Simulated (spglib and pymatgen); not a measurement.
Ni3S4 in Fd-3m

Space group Fd-3m, origin choice 1 (No. 227); a = 9.387 Å, b = 9.387 Å, c = 9.387 Å, α = 90.00°, β = 90.00°, γ = 90.00°

```tsv
atom	site	symmetry	x	y	z
Ni	16c	.-3m	0.1250	0.1250	0.1250
Ni	8b	-43m	0.5000	0.5000	0.5000
S	32e	.3m	0.3668	0.3668	0.3668
```

Do the factor-group analysis of the Γ-point phonons.

Point group m-3m, 14 atoms in the primitive cell, 42 modes. Γ = A1g + Eg + T1g + 3T2g + 2A2u + 2Eu + 5T1u + 2T2u. Acoustic: T1u. IR active: 4T1u. Raman active: A1g + Eg + 3T2g. Silent: T1g + 2A2u + 2Eu + 2T2u. (Labels as in phonopy's character tables, standard setting.)

The structure is the DFT-relaxed one (GGA, GGA+U or r2SCAN) of Materials Project entry mp-1050. Worked out with spglib and pymatgen to 0.01 Å.
